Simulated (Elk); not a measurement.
# A self-consistent single point of LuPt3 (P1, 4 atoms in the cell) with Elk

Method: PBEsol, all-electron FP-LAPW, Elk's shipped species files, default APW+lo basis run with Elk.

This input was run:

```
tasks
  0

xctype
  22

rgkmax
  7.0

rmtscf
  0.83

stype
  3

swidth
  0.00499791

avec
    7.6454350577    0.0000000000    0.0000000000
    0.0000000000    7.6454350577    0.0000000000
    0.0000000000    0.0000000000    7.6454350577

sppath
  './'

atoms
  2   : nspecies
  'Lu.in'   : spfname
  1   : natoms; atposl, bfcmt below
  0.0143420000  -0.0132860000  0.0208230000    0.0 0.0 0.0
  'Pt.in'   : spfname
  3   : natoms; atposl, bfcmt below
  -0.0346830000  0.4990750000  0.5128160000    0.0 0.0 0.0
  0.4950630000  0.0094210000  0.4742010000    0.0 0.0 0.0
  0.5252780000  0.5047900000  -0.0078400000    0.0 0.0 0.0

ngridk
  5 5 5
```

The program printed (abridged):

```
│ Elk code version 10.2.4 │

All units are atomic (Hartree, Bohr, etc.)

│ Ground-state run starting from atomic densities │

Lattice vectors :
   7.645435058       0.000000000       0.000000000
   0.000000000       7.645435058       0.000000000
   0.000000000       0.000000000       7.645435058

Unit cell volume      :    446.8961476
Brillouin zone volume :   0.5550511338

Muffin-tin inner radius fraction :   0.1000000000E-01

Nuclei treated as point charges

Species :    1 (Lu)
 parameters loaded from : Lu.in
 name : lutetium
 nuclear charge    :   -71.00000000
 electronic charge :    71.00000000
 atomic mass :    318945.3295
 muffin-tin radius :    2.324000000
 number of radial points in muffin-tin :    697
 atomic positions (lattice), magnetic fields (Cartesian) :
   1 :   0.00000000  0.00000000  0.00000000    0.00000000  0.00000000  0.00000000

Species :    2 (Pt)
 parameters loaded from : Pt.in
 name : platinum
 nuclear charge    :   -78.00000000
 electronic charge :    78.00000000
 atomic mass :    355605.4398
 muffin-tin radius :    2.324000000
 number of radial points in muffin-tin :    697
 atomic positions (lattice), magnetic fields (Cartesian) :
   1 :   0.95097500  0.51236100  0.49199300    0.00000000  0.00000000  0.00000000
   2 :   0.48072100  0.02270700  0.45337800    0.00000000  0.00000000  0.00000000
   3 :   0.51093600  0.51807600  0.97133700    0.00000000  0.00000000  0.00000000

Total number of atoms per unit cell :    4

Spin treatment :
 spin-unpolarised

Number of Bravais lattice symmetries :   48
Number of crystal symmetries         :    1
Crystal has no inversion symmetry
Complex Hermitian eigensolver will be used

k-point grid :      5     5     5
k-point offset :    0.000000000       0.000000000       0.000000000
k-point set is reduced with full crystal symmetry group
Total number of k-points :      125

Muffin-tin radius times maximum |G+k| :    7.000000000
 using average radius
   [... lines left out ...]
Maximum |G| for potential and density :    12.00000000
 potential will be trimmed for |G| > 2 gkmax
Constant for pseudocharge density :    7
Radial integration step length :    4

G-vector grid sizes :     30    30    30
Number of G-vectors :    13133

Maximum angular momentum used for
 APW functions                      :    8
 outer part of muffin-tin           :    6
 inner part of muffin-tin           :    1

Total nuclear charge    :   -305.0000000
Total core charge       :    190.0000000
Total valence charge    :    115.0000000
Total excess charge     :    0.000000000
Total electronic charge :    305.0000000

Effective Wigner radius, rₛ :   0.7045947249

Number of empty states         :   16
Total number of valence states :   74
Total number of core states    :  190

Total number of local-orbitals :  120

Exchange-correlation functional :     22     0     0
 PBEsol, Phys. Rev. Lett. 100, 136406 (2008)
 gradient requirement :    1
 generalised gradient approximation (GGA)

Smearing type :    3
 Fermi-Dirac
Smearing width :   0.4997910000E-02
Effective electronic temperature (K) :    1578.215154

Mixing type :    3
 Broyden mixing, J. Phys. A: Math. Gen. 17, L317 (1984)

Kohn-Sham potential initialised from atomic data
│ Self-consistent loop started │
│ Loop number : 1 │
 total energy                :     -69855.8959634
│ Loop number : 2 │
 total energy                :     -69858.5117475
RMS change in Kohn-Sham potential (target) :   0.3678362099     (  0.1000000000E-05)
Absolute change in total energy (target)   :    2.615784043     (  0.1000000000E-03)
│ Loop number : 3 │
 total energy                :     -69873.7640991
RMS change in Kohn-Sham potential (target) :   0.2885149651     (  0.1000000000E-05)
Absolute change in total energy (target)   :    15.90629766     (  0.1000000000E-03)
│ Loop number : 4 │
 total energy                :     -69880.8368338
RMS change in Kohn-Sham potential (target) :   0.2297338431     (  0.1000000000E-05)
Absolute change in total energy (target)   :    11.04930907     (  0.1000000000E-03)
│ Loop number : 5 │
 total energy                :     -69890.5179649
RMS change in Kohn-Sham potential (target) :   0.1425678862     (  0.1000000000E-05)
Absolute change in total energy (target)   :    12.44345838     (  0.1000000000E-03)
   [... lines left out ...]
Absolute change in total energy (target)   :   0.4256689761E-02 (  0.1000000000E-03)
│ Loop number : 15 │
 total energy                :     -69901.7311208
RMS change in Kohn-Sham potential (target) :   0.8097875590E-05 (  0.1000000000E-05)
Absolute change in total energy (target)   :   0.7308271015E-03 (  0.1000000000E-03)
│ Loop number : 16 │
 total energy                :     -69901.7311210
RMS change in Kohn-Sham potential (target) :   0.1592098645E-05 (  0.1000000000E-05)
Absolute change in total energy (target)   :   0.1825985819E-03 (  0.1000000000E-03)
│ Loop number : 17 │
 total energy                :     -69901.7310227
RMS change in Kohn-Sham potential (target) :   0.4449528267E-06 (  0.1000000000E-05)
Absolute change in total energy (target)   :   0.1439196640E-03 (  0.1000000000E-03)
│ Loop number : 18 │
 total energy                :     -69901.7310994
RMS change in Kohn-Sham potential (target) :   0.2695185123E-06 (  0.1000000000E-05)
Absolute change in total energy (target)   :   0.4076104960E-04 (  0.1000000000E-03)
Convergence targets achieved

│ Loop number : 19 │

Energies :
 Fermi                       :     0.424324780469
 sum of eigenvalues          :     -42869.5944467
 electron kinetic            :      79553.1889932
 core electron kinetic       :      76588.7679376
 Coulomb                     :     -148100.395047
 Coulomb potential           :     -120638.935408
 nuclear-nuclear             :     -5669.73159885
 electron-nuclear            :     -164222.391488
 Hartree                     :      21791.7280397
 Madelung                    :     -87780.9273427
 xc potential                :     -1783.84803178
 exchange                    :     -1333.73079994
 correlation                 :     -20.7897330515
 electron entropic           :    -0.446408678204E-02
 total energy                :     -69901.7310506

Density of states at Fermi energy :    52.64448975
 (states/Hartree/unit cell)

Estimated indirect band gap :   0.4180142302E-02
 from k-point     89 to k-point     32
Estimated direct band gap   :   0.1130234967E-01
 at k-point    121

Charges :
 core                        :    190.0000000
 valence                     :    115.0000000
 interstitial                :    8.948062396
 muffin-tins (core leakage)
  species :    1 (Lu)
   atom    1                 :    68.45717503     (  0.2225363892E-04)
  species :    2 (Pt)
   atom    1                 :    75.86630391     (  0.1856109088E-02)
   atom    2                 :    75.86249758     (  0.1855710959E-02)
   atom    3                 :    75.86596109     (  0.1855933332E-02)
 total in muffin-tins        :    296.0519376
 total calculated charge     :    304.9830285
 total charge                :    305.0000000
 error                       :   0.1697150992E-01

│ Self-consistent loop stopped │
```

The run converged in 19 iterations. The count includes the last loop, which Elk runs after its targets are met.

The starting cell comes from a database of computed structures (which also holds hypothetical and non-ambient phases and stackings), without a prior relaxation at this level. Its atoms were displaced at random from the sites of space group no. 221. Spin-orbit coupling is off. Spin polarisation is off. Values depend on the basis (sphere radii, cutoffs, local orbitals), which need not be converged. The log's line on a gap gives a spacing of levels on this mesh, which the program prints for metals too.

Cost on one core of a shared machine: roughly 2 min.
